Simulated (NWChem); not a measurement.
System: C3H7FSi; SMILES [SiH2](F)CC=C

```xyz
12

Si    -0.4544    -0.9683     0.1009
F      0.2615    -2.4051    -0.1819
C      0.8212     0.4046    -0.0323
C      0.2167     1.6945     0.4221
C     -0.2796     2.6451    -0.3748
H     -1.5252    -0.7831    -0.9180
H     -1.0370    -1.0137     1.4725
H      1.6944     0.1280     0.5825
H      1.1579     0.4628    -1.0806
H      0.1428     1.8344     1.5082
H     -0.2370     2.5606    -1.4659
H     -0.7379     3.5479     0.0365
```
Atoms are numbered in this order, from 1.

Results from NWChem. Geometry: optimised at PBE0/def2-SVP. Not confirmed as a minimum by frequencies. Hybrids' shares of exact exchange are those that their runs print; pure functionals count as 0. The functionals differ in more than this share.

```csv
row,share of exact exchange,orbital gap (eV)
PBE/def2-SVP,0.00,5.19
PW91/def2-SVP,0.00,5.19
B3LYP/def2-SVP,0.20,withheld
MPW1K/def2-SVP,0.43,8.87
Hartree-Fock/def2-SVP,1.00,13.68
```

Q: Fit a straight line of the last column on the one before it, predict the withheld value, and compare with the run.

A: 
1. Means of the 4 shown rows: x = 0.357, y = 8.232. Slope Σ(x − x̄)(y − ȳ)/Σ(x − x̄)² = 5.722/0.6737 = 8.493; intercept 5.196.
2. The shown rows scatter about the line by 0.013 (root mean square); the largest residual is +0.02, at MPW1K/def2-SVP.
3. At x = 0.20 (B3LYP/def2-SVP; inside the shown range) the line gives 6.89.
4. The run gives 6.91, +0.02 from the line.
